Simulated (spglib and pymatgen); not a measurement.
```
MnAu3
1.0
    5.76639     0.00000     0.00000
   -2.88319     4.99384     0.00000
    0.00000     0.00000     4.74437
Mn Au
2 6
Direct
  0.66667   0.33333   0.25000
  0.33333   0.66667   0.75000
  0.33742   0.16871   0.75000
  0.66258   0.83129   0.25000
  0.16871   0.33742   0.25000
  0.83129   0.66258   0.75000
  0.83129   0.16871   0.75000
  0.16871   0.83129   0.25000
```

### Question
Give the reciprocal lattice vectors (with 2π) and the volume of the Brillouin zone.

### Answer
rows in 1/Å:
```
1.0896  0.6291  0.0000
0.0000  1.2582  0.0000
0.0000  0.0000  1.3243
```

Zone volume 1.816 Å⁻³.

### Question
How many irreducible k-points remain of a Γ-centred 7×7×7 mesh, with time reversal?

### Answer
32 of 343.

Coordinates from mp-1186010 of the Materials Project (computed, not measured). By spglib and pymatgen, symprec 0.01 Å.
